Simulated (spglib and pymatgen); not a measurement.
A powder of Zr2P3S is tetragonal.

Simulated powder pattern, Cu Kα, λ = 1.54184 Å (kinematic, ideal powder, no thermal factors, no anomalous dispersion; the 18 strongest lines at most, above 1 %, up to 2θ = 90°):

```csv
2θ (°),I/Imax (%)
22.67,27
27.23,100
34.29,18
35.21,47
37.09,36
42.29,90
42.72,76
50.65,43
56.16,9.8
58.45,24
62.60,12
64.81,17
68.36,36
71.03,9.5
74.45,14
83.01,10
86.57,16
89.55,22
```

### Question
Index the lines and give the lattice centring and cell parameters.

### Answer
Centring P, a = b = 3.6046 Å, c = 7.8451 Å, α = β = γ = 90.00°. Lines: 22.67° (002), 27.23° (101), 34.29° (003), 35.21° (110), 37.09° (111), 42.29° (112), 42.72° (103), 50.65° (200), 56.16° (202), 58.45° (211), 62.60° (203), 64.81° (105), 68.36° (213), 71.03° (204), 74.45° (220), 83.01° (116), 86.57° (215), 89.55° (312). The structure behind the pattern has space group P4mm (No. 99); the lines alone need not fix it.

Structure: Materials Project mp-1215423, relaxed with DFT. (spglib and pymatgen; tolerance 0.01 Å.)
